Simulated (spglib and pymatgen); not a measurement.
```cif
data_Mn4Na4O16P4
_chemical_formula_sum 'Na4 Mn4 P4 O16'
_space_group_name_H-M_alt 'Pnma'
_space_group_IT_number 62
_space_group_name_Hall '-P 2ac 2n'
_cell_length_a 9.21376
_cell_length_b 6.98062
_cell_length_c 5.17240
_cell_angle_alpha 90.000
_cell_angle_beta 90.000
_cell_angle_gamma 90.000
loop_
_atom_site_label
_atom_site_type_symbol
_atom_site_symmetry_multiplicity
_atom_site_Wyckoff_symbol
_atom_site_fract_x
_atom_site_fract_y
_atom_site_fract_z
_atom_site_occupancy
Na1 Na 4 c 0.15020 0.25000 0.52720 1
Mn1 Mn 4 a 0.00000 0.00000 0.00000 1
P1 P 4 c 0.32400 0.25000 0.02940 1
O1 O 4 c 0.15290 0.25000 0.04240 1
O2 O 4 c 0.12020 0.75000 0.24370 1
O3 O 8 d 0.37840 0.06870 0.17030 1
```

**Question.** Do the factor-group analysis of the Γ-point phonons.

**Answer.** Point group mmm, 28 atoms in the primitive cell, 84 modes. Γ = 11Ag + 7B1g + 11B2g + 7B3g + 10Au + 14B1u + 10B2u + 14B3u. Acoustic: B1u + B2u + B3u. IR active: 13B1u + 9B2u + 13B3u. Raman active: 11Ag + 7B1g + 11B2g + 7B3g. Silent: 10Au. (Labels as in phonopy's character tables, standard setting.)

The structure is the DFT-relaxed one (GGA, GGA+U or r2SCAN) of Materials Project entry mp-17967. By spglib and pymatgen, symprec 0.01 Å.
